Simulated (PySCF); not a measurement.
Gas-phase reaction: 2 HCl + 4 CCl₂ ⇌ CH₂Cl + 3 CCl₃

Method: PySCF energies plus ideal-gas RRHO corrections (1 bar). † marks an energy on the PBE0/def2-TZVP geometry and frequencies; other levels use their own. MP2 freezes the core. 6-31G* has spherical d functions here. Open shells (unrestricted): CH₂Cl (multiplicity 2), CCl₃ (multiplicity 2); the rest are closed-shell singlets. B3LYP is the form with VWN-RPA correlation. CH₂Cl: computed as isolated molecules; such fragments, hydroxides, amides, oligomers or adducts are transient or little studied in the gas. MP2 isn't extrapolated to the basis-set limit; its ΔH°(298 K) is -503.6 kJ in def2-SVP and -449.7 kJ in def2-TZVPP. The harmonic model lacks anharmonicity and excited electronic states, which grow with temperature; levels with a mode under 35 cm⁻¹ are left out. Warning, point group unlike the PBE0 one: CH₂Cl (B3LYP/6-31G*, HF/6-31G*).

ΔH° and ΔS° at 298 K: B3LYP/6-31G* -462 kJ, -276 J/K; B3LYP/def2-TZVP† -407 kJ, -281 J/K; BLYP/def2-TZVP† -338 kJ, -281 J/K; HF/6-31G* -590 kJ, -283 J/K; HF/def2-TZVP† -520 kJ, -281 J/K; MP2/def2-SVP† -504 kJ, -281 J/K.

Task: With the heat capacities included, give log10 K (1 bar) at 500, 600, 1400, 2000, 2500 K from B3LYP/6-31G*, B3LYP/def2-TZVP†, BLYP/def2-TZVP†, HF/6-31G*, HF/def2-TZVP†, MP2/def2-SVP†.

Result: 
```tsv
T (K)	B3LYP/6-31G*	B3LYP/def2-TZVP†	BLYP/def2-TZVP†	HF/6-31G*	HF/def2-TZVP†	MP2/def2-SVP†
500	33.8	27.9	20.6	46.8	39.6	37.9
600	25.8	20.8	14.8	36.5	30.6	29.2
1400	3.0	0.8	-1.8	7.4	5.0	4.4
2000	-1.9	-3.6	-5.4	1.0	-0.6	-1.0
2500	-4.2	-5.5	-7.0	-2.0	-3.2	-3.5
```
